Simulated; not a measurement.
Input:

Input for the program:
```yaml
crystal:
  periodic: [false, false, false]
  atoms:
    - {symbol: Bi, position_ang: [0.18917838, 0.11713420, -0.42168180]}
    - {symbol: Cl, position_ang: [0.61899321, -1.96641445, 1.04748362]}
    - {symbol: Cl, position_ang: [-1.54262884, 1.39452393, 1.01131577]}
basis:
  gaussian:
    orbitals: def2-TZVP
hamiltonian:
  xc: b3lyp
  dispersion: d3bj
total_charge: -1
phonons: {temperatures: {t_min: 298.15, t_max: 298.15, t_step: 100}}
```

Predict the final energy.

-1135.31993 Eh (B3LYP-D3(BJ)/def2-TZVP). The basis has 124 functions. The run takes very roughly 23 core-seconds.
